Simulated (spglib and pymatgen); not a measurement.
```yaml
crystal:
  lattice:
    - [5.27600, 0.00000, 0.00000]
    - [-2.63800, 4.56915, 0.00000]
    - [0.00000, 0.00000, 9.44528]
  atoms:
    - { symbol: Mg, position: [0.00000, 0.50000, 0.66667] }
    - { symbol: Mg, position: [0.50000, 0.00000, 0.00000] }
    - { symbol: Mg, position: [0.50000, 0.50000, 0.33333] }
    - { symbol: Mg, position: [0.00000, 0.00000, 0.83333] }
    - { symbol: Mg, position: [0.00000, 0.00000, 0.16667] }
    - { symbol: Mg, position: [0.00000, 0.00000, 0.50000] }
    - { symbol: B, position: [0.20580, 0.60290, 0.16667] }
    - { symbol: B, position: [0.60290, 0.20580, 0.50000] }
    - { symbol: B, position: [0.39710, 0.60290, 0.83333] }
    - { symbol: B, position: [0.79420, 0.39710, 0.16667] }
    - { symbol: B, position: [0.39710, 0.79420, 0.50000] }
    - { symbol: B, position: [0.60290, 0.39710, 0.83333] }
    - { symbol: Ir, position: [0.50000, 0.50000, 0.04445] }
    - { symbol: Ir, position: [0.00000, 0.50000, 0.37778] }
    - { symbol: Ir, position: [0.50000, 0.00000, 0.71112] }
    - { symbol: Ir, position: [0.50000, 0.50000, 0.62222] }
    - { symbol: Ir, position: [0.50000, 0.00000, 0.28888] }
    - { symbol: Ir, position: [0.00000, 0.50000, 0.95555] }
```

Task: Give the reciprocal lattice vectors (with 2π) and the volume of the Brillouin zone.

Result: rows in 1/Å:
```
1.1909  0.6876  0.0000
0.0000  1.3751  0.0000
0.0000  0.0000  0.6652
```

Zone volume 1.089 Å⁻³.

Task: How many irreducible k-points remain of a Γ-centred 5×5×3 mesh, with time reversal?

Result: 10 of 75.

Task: Give a standard band path and its points in this reciprocal basis.

Result: This is not unique; one that fits is the path of Hinuma et al. (seekpath, lattice type hP2): Γ–M, M–K, K–Γ, Γ–A, A–L, L–H, H–A, L–M, H–K.

```tsv
point	k1	k2	k3
Γ	0.0000	0.0000	0.0000
M	0.5000	0.0000	0.0000
K	0.3333	0.3333	0.0000
A	0.0000	0.0000	0.5000
L	0.5000	0.0000	0.5000
H	0.3333	0.3333	0.5000
```

Structure: Materials Project mp-569048, relaxed with DFT. Worked out with spglib and pymatgen to 0.01 Å.
